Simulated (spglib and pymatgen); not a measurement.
The cell below is in an arbitrary setting: basis, origin, orientation and order of atoms are not standard.

```cif
data_Cl18Cr4Cs6
_chemical_formula_sum 'Cl18 Cr4 Cs6'
_space_group_name_H-M_alt 'P 1'
_space_group_IT_number 1
_cell_length_a 7.28598
_cell_length_b 22.12789
_cell_length_c 12.61969
_cell_angle_alpha 55.228
_cell_angle_beta 30.000
_cell_angle_gamma 60.403
loop_
_space_group_symop_operation_xyz
  'x, y, z'
loop_
_atom_site_label
_atom_site_type_symbol
_atom_site_fract_x
_atom_site_fract_y
_atom_site_fract_z
_atom_site_occupancy
Cl1 Cl 0.78427 0.30288 0.21883 1
Cl2 Cl 0.22518 0.64769 0.21328 1
Cl3 Cl 0.68389 0.45807 0.76376 1
Cl4 Cl 0.76647 0.64769 0.21328 1
Cl5 Cl 0.68389 0.64769 0.75457 1
Cl6 Cl 0.66610 0.30288 0.77791 1
Cl7 Cl 0.22518 0.95807 0.90290 1
Cl8 Cl 0.76647 0.14769 0.53285 1
Cl9 Cl 0.76647 0.95807 0.90290 1
Cl10 Cl 0.78427 0.80288 0.19913 1
Cl11 Cl 0.76647 0.45807 0.22247 1
Cl12 Cl 0.68389 0.14769 0.07414 1
Cl13 Cl 0.22518 0.30288 0.21883 1
Cl14 Cl 0.22518 0.45807 0.76376 1
Cl15 Cl 0.22518 0.80288 0.75821 1
Cl16 Cl 0.22518 0.14769 0.07414 1
Cl17 Cl 0.68389 0.95807 0.44419 1
Cl18 Cl 0.66610 0.80288 0.75821 1
Cr1 Cr 0.22518 0.21542 0.15931 1
Cr2 Cr 0.22518 0.89034 0.81773 1
Cr3 Cr 0.22518 0.71542 0.99265 1
Cr4 Cr 0.22518 0.39034 0.98439 1
Cs1 Cs 0.22518 0.30288 0.73852 1
Cs2 Cs 0.22518 0.12632 0.58175 1
Cs3 Cs 0.22518 0.47944 0.22863 1
Cs4 Cs 0.22518 0.62632 0.74841 1
Cs5 Cs 0.22518 0.97944 0.39529 1
Cs6 Cs 0.22518 0.80288 0.23852 1
```

### Question
Determine the space group and list the independent atoms.

### Answer
Hexagonal, point group 6/mmm, Pearson symbol hP28; the primitive cell holds 28 atoms. Sites, in one of the equivalent choices of origin:

Space group P6₃/mmc (No. 194); a = b = 7.286 Å, c = 18.177 Å, α = β = 90.00°, γ = 120.00°

```json
[
 {"atom": "Cs", "site": "2b", "symmetry": "-6m2", "x": "0.0000", "y": "0.0000", "z": "0.2500"},
 {"atom": "Cs", "site": "4f", "symmetry": "3m.", "x": "0.3333", "y": "0.6667", "z": "0.0734"},
 {"atom": "Cr", "site": "4f", "symmetry": "3m.", "x": "0.6667", "y": "0.3333", "z": "0.1625"},
 {"atom": "Cl", "site": "6h", "symmetry": "mm2", "x": "0.5197", "y": "0.0394", "z": "0.2500"},
 {"atom": "Cl", "site": "12k", "symmetry": ".m.", "x": "0.3609", "y": "0.1804", "z": "0.0948"}
]
```

Coordinates from mp-1193179 of the Materials Project (computed, not measured). By spglib and pymatgen, symprec 0.01 Å.
